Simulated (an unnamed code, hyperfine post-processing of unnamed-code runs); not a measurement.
# 19F NMR of paramagnetic CrCdF6, part 2 of 2

Wanted: contact shifts and dipolar anisotropies of 19F and 113Cd in paramagnetic CrCdF6 at 320 K.

DFT, PBEsol+U, plane-wave PAW, default files, collinear spin, scalar-relativistic.

So far. Step 2 (All moments parallel): Spin density in the ab plane at fractional z = 0.227, with atoms of F within 0.2 Å of it.

### Step 3. Spin flips

Above the ordering point the moments are not free: their couplings set the Weiss constant, which scales every shift. Reversing one ion measures these couplings, and shows at once how much of each shift that ion sends.

Input file input.yaml:

```yaml
crystal:
  lattice:
    - [-2.57, 4.45137058, 0.0]
    - [-10.28, 0.0, 0.0]
    - [-2.57, 1.48379019, 4.69166667]
  atoms:
    - { symbol: Cd, position: [0.5, 0.25, 0.5] }
    - { symbol: Cd, position: [0.5, 0.75, 0.5] }
    - { symbol: Cr, position: [0.0, 0.0, 0.0], spin: -1.7 }
    - { symbol: Cr, position: [0.0, 0.5, 0.0], spin: 1.7 }
    - { symbol: F, position: [0.2159217088, 0.3186531397, 0.2273522726] }
    - { symbol: F, position: [0.2159217088, 0.8186531397, 0.2273522726] }
    - { symbol: F, position: [0.637311086, 0.4597007315, 0.2273733615] }
    - { symbol: F, position: [0.637311086, 0.9597007315, 0.2273733615] }
    - { symbol: F, position: [0.9193921872, 0.1079553825, 0.2274119458] }
    - { symbol: F, position: [0.9193921872, 0.6079553825, 0.2274119458] }
    - { symbol: F, position: [0.7840782912, 0.1813468603, 0.7726477274] }
    - { symbol: F, position: [0.7840782912, 0.6813468603, 0.7726477274] }
    - { symbol: F, position: [0.362688914, 0.0402992685, 0.7726266385] }
    - { symbol: F, position: [0.362688914, 0.5402992685, 0.7726266385] }
    - { symbol: F, position: [0.0806078128, 0.3920446175, 0.7725880542] }
    - { symbol: F, position: [0.0806078128, 0.8920446175, 0.7725880542] }
magnetization:
  spin_polarized: true
kpoints:
  mp_grid: { grid: [6, 3, 5] }
scf:
  lower_state_search: "off"
  occupations: { method: fermi_dirac, width: 0.02 }
hamiltonian:
  xc: pbesol
  hubbard: [{ species: Cr, l: d, u_eff: 3.7 }]
output:
  efg: { contact_densities: true, quadrupole_moments_barn: { Cr: -0.15 } }
  forces: false
```

On the command line:

```
$ dft run input.yaml --threads 4 --pin off --max-ram 8192MiB --backend cpu --events-out ev --progress --plain --runs-dir out
```

The log of the run:

```text
[a pick of lines, long numbers rounded; other set-up, energy and force rows are left out]
[...]
atom   1  Cd V_zz =    -0.724280   η = 0.0285   by run symmetry: allowed
[...]
atom   2  Cd V_zz =    -0.724280   η = 0.0285   by run symmetry: allowed
[...]
atom   3  Cr V_zz =   +11.142602   η = 0.0104   by run symmetry: allowed   C_q = -40.4140 MHz
[...]
atom   4  Cr V_zz =   +11.142602   η = 0.0104   by run symmetry: allowed   C_q = -40.4140 MHz
[...]
atom   5  F  V_zz =   +12.028235   η = 0.1262   by run symmetry: allowed
[...]
atom   6  F  V_zz =   +12.028235   η = 0.1262   by run symmetry: allowed
[...]
atom   7  F  V_zz =   +12.027748   η = 0.1298   by run symmetry: allowed
[...]
atom   8  F  V_zz =   +12.027748   η = 0.1298   by run symmetry: allowed
[...]
atom   9  F  V_zz =   +12.035412   η = 0.1271   by run symmetry: allowed
[...]
atom  10  F  V_zz =   +12.035412   η = 0.1271   by run symmetry: allowed
[...]
atom  11  F  V_zz =   +12.028235   η = 0.1262   by run symmetry: allowed
[...]
atom  12  F  V_zz =   +12.028235   η = 0.1262   by run symmetry: allowed
[...]
atom  13  F  V_zz =   +12.027748   η = 0.1298   by run symmetry: allowed
[...]
atom  14  F  V_zz =   +12.027748   η = 0.1298   by run symmetry: allowed
[...]
atom  15  F  V_zz =   +12.035412   η = 0.1271   by run symmetry: allowed
[...]
atom  16  F  V_zz =   +12.035412   η = 0.1271   by run symmetry: allowed
[...]
Occupation matrices written to <dir>
```

It took 41 s on 4 threads of Arm Neoverse V1, shared host; peak memory 1.8 GiB; 2.7 min of CPU time.

The parallel state has -32669.9674 eV at zero smearing. Each flip reverses one ion with all its periodic images. It gives an energy and, by half the change of the contact field, the share of that set of ions in each shift at 320 K (ppm; atoms of one site can get unlike shares):

```
atom reversed  energy (eV)  change (meV)                     F    Cd
          Cr3  -32669.9664           1.0  -89 to 197, 6 values  9890
```

In mean-field theory Θ = ΔE (S + 1) / (6 S k_B): Θ = 4 K. Couplings between an ion and its own images are missing, and in this cell images lie no farther than 1.2 times the shortest distance between magnetic ions, so couplings that may matter are lost and this Θ is not relied on. Θ = 0 is used for the shifts.

### Step 4. The ladder of functionals

Spin transfer to the ligands hangs on how far the functional delocalises the open shell, so other levels show how much the fields depend on it.

Contact fields (T) with all moments parallel; times on 4 threads of Arm Neoverse V1, shared host. Each level takes the cutoff that its files ask for.

```
              level  moment (μB)     time       F    Cd
PBEsol +U Cr 3.7 eV         4.00     71 s  0.0387  7.07
             r2SCAN         4.00  1.8 min   0.519  6.20
  r2SCAN +U Cr 2 eV         4.00  2.5 min   0.373  5.23
```

### Step 5. From fields to shifts

The shift is δ = B · g μB (S + 1) / (3 k_B (T − Θ)) with g = 2; at 320 K and Θ = 0 K one tesla gives 2799 ppm. The anisotropy is a sum over point dipoles on the Cr ions, scaled alike; on atoms bound to Cr, spin in their own p shell adds an anisotropy that this leaves out.

```
site  nucleus  δ_iso (ppm)  reduced anisotropy (ppm)  asymmetry
   F      19F          108                      1650       0.04
  Cd    113Cd        19800                        63       0.00
```

The reduced anisotropy is δ_zz − δ_iso, with zz the principal value farthest from δ_iso. The Weiss constant adds its own doubt: exchange couplings from semilocal functionals with a U can miss even their sign, and a Θ lower by 100 K would lower every shift by 24 %.

19F MAS at 9.4 T (376.7 MHz), 60 kHz, 320 K; contact and dipolar shift alone, no orbital or quadrupolar part; lines under 1.5 % of the strongest are left out. Lines of the NMR spectrum (strongest = 100):

```
position (ppm)     label  intensity
       -1006.7      F -7        4.4
        -847.4      F -6         17
        -688.1      F -5         59
        -528.9      F -4        100
        -369.6      F -3         71
        -210.3      F -2         50
         -51.1      F -1         16
         108.2  F centre         31
         267.5      F +1         40
         426.7      F +2         25
         586.0      F +3         22
         745.3      F +4         33
         904.5      F +5         13
        1063.8      F +6         26
        1223.1      F +7         26
        1382.3      F +8         24
        1541.6      F +9         16
        1700.9     F +10        8.3
        1860.1     F +11        3.5
```

### Step 6. What came out

| Property | Result |
| --- | --- |
| spin of Cr | 1.00 |
| Weiss constant, mean field (rough, not used) | 4 K |
| 19F contact shift at 320 K, Θ = 0 K | 108 ppm |
| 113Cd contact shift at 320 K, Θ = 0 K | 19800 ppm |

**Reading.** At 320 K the Cr moments shift 19F on F by 108 ppm and 113Cd on Cd by 19800 ppm, scaled with a pure Curie law. No measured Weiss constant is at hand, and the one from single flips is too rough to scale with, so the shifts are given for a pure Curie law; each 30 K of Θ would move them by about 9 %. Over the levels shown that keep the moment, the field at F runs from 0.0387 T (PBEsol +U Cr 3.7 eV) to 0.519 T (r2SCAN). 2 further runs of this session (trial settings, or flips that did not finish) are not shown. All this holds only well above the ordering temperature and the strongest exchange, neither of which is computed. The orbital (chemical) shift and the pseudocontact shift from g anisotropy are not included. For anions bound to the magnetic ion the point-dipole anisotropy lacks the spin in their own p orbitals, and their lines are broad and relax fast. On F total and valence fields differ by over a quarter of the total (by up to 2.5 times the total); that core part hangs on the functional and on the program's treatment of the cores, and where it exceeds the total neither size nor sign of the shift is settled. The dipole sum is for a spherical crystallite; bulk susceptibility, which broadens real lines, is left out.

[Logs are printed without paths, hosts, clocks, repeated set-up lines and the standing remarks that a program may print on its own settings, such as how far it seeks lower states.]

[Hosts, paths, dates, database ids (printed as entryN), source tags and the programs' standing remarks are cut or masked in the printed files.]
